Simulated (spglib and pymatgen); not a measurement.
# BaAl₅O₉ in P6₃/mmc

```cif
data_Al10Ba2O18
_chemical_formula_sum 'Ba2 Al10 O18'
_space_group_name_H-M_alt 'P63/mmc'
_space_group_IT_number 194
_space_group_name_Hall '-P 6c 2c'
_cell_length_a 5.70721
_cell_length_b 5.70721
_cell_length_c 13.49570
_cell_angle_alpha 90.000
_cell_angle_beta 90.000
_cell_angle_gamma 120.000
loop_
_atom_site_label
_atom_site_type_symbol
_atom_site_symmetry_multiplicity
_atom_site_Wyckoff_symbol
_atom_site_fract_x
_atom_site_fract_y
_atom_site_fract_z
_atom_site_occupancy
Ba1 Ba 2 c 0.33333 0.66667 0.25000 1
Al1 Al 6 g 0.50000 0.50000 0.50000 1
Al2 Al 4 e 0.00000 0.00000 0.12051 1
O1 O 2 b 0.00000 0.00000 0.25000 1
O2 O 12 k 0.17152 0.34304 0.08021 1
O3 O 4 f 0.66667 0.33333 0.06633 1
```

Task: How many optical modes are there at Γ, of which symmetry, and which show in IR and Raman spectra?

Result: Point group 6/mmm, 30 atoms in the primitive cell, 90 modes. Γ = 4A1g + A2g + 6B1g + B2g + 5E1g + 7E2g + 2A1u + 8A2u + 2B1u + 6B2u + 10E1u + 8E2u. Acoustic: A2u + E1u. IR active: 7A2u + 9E1u. Raman active: 4A1g + 5E1g + 7E2g. Silent: A2g + 6B1g + B2g + 2A1u + 2B1u + 6B2u + 8E2u. (Labels as in phonopy's character tables, standard setting.)

Task: Can this crystal be polar, piezoelectric or chiral, and how many independent tensor components has it?

Result: 
```
Quantity                                                                               Result
------------------------  -------------------------------------------------------------------
Point group                                                                             6/mmm
Centre of inversion                                                                       yes
Chiral (Sohncke) group                                                                     no
Spontaneous polarisation                                                            forbidden
Dielectric tensor                                       2 independent; non-zero ε11, ε22, ε33
Piezoelectric tensor                                                                 all zero
Elastic tensor            5 independent; non-zero C11, C12, C13, C22, C23, C33, C44, C55, C66
```

(Cartesian frame: a along x, b in the xy plane; Voigt indices.)

Structure: Materials Project mp-1193237, relaxed with DFT. (spglib and pymatgen; tolerance 0.01 Å.)
